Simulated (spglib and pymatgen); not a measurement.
Space group Pmmn, origin choice 1 (No. 59); a = 7.235 Å, b = 9.845 Å, c = 9.600 Å, α = 90.00°, β = 90.00°, γ = 90.00°

```csv
atom,site,symmetry,x,y,z
Tl,2b,mm2,0.0000,0.5000,0.4726
Mo,4e,m..,0.0000,0.1793,0.8115
Cl,4f,.m.,0.2687,0.5000,0.1161
Cl,2a,mm2,0.0000,0.0000,0.6005
Cl,8g,1,0.2673,0.2012,0.3081
O,4e,m..,0.5000,0.2452,0.0298
```

Question: What layers does a cut along (100) meet, and what is the surface unit cell?

Answer: Surface mesh 9.600 Å × 9.845 Å, angle 90.0°, area 94.51 Å². The stacking repeats (up to a lateral shift) every 7.235 Å. Layers (atoms within 0.1 Å grouped), per mesh:

| layer | height (Å) | atoms | gap to next (Å) |
|---|---|---|---|
| 1 | 0.00 | Cl Mo2 O2 Tl | 1.68 |
| 2 | 1.68 | Cl3 | 0.26 |
| 3 | 1.94 | Cl3 | 1.68 |
| 4 | 3.62 | Cl Mo2 O2 Tl | 1.68 |
| 5 | 5.30 | Cl3 | 0.26 |
| 6 | 5.55 | Cl3 | 1.68 |

The structure is the DFT-relaxed one (GGA, GGA+U or r2SCAN) of Materials Project entry mp-572192. (spglib and pymatgen; tolerance 0.01 Å.)
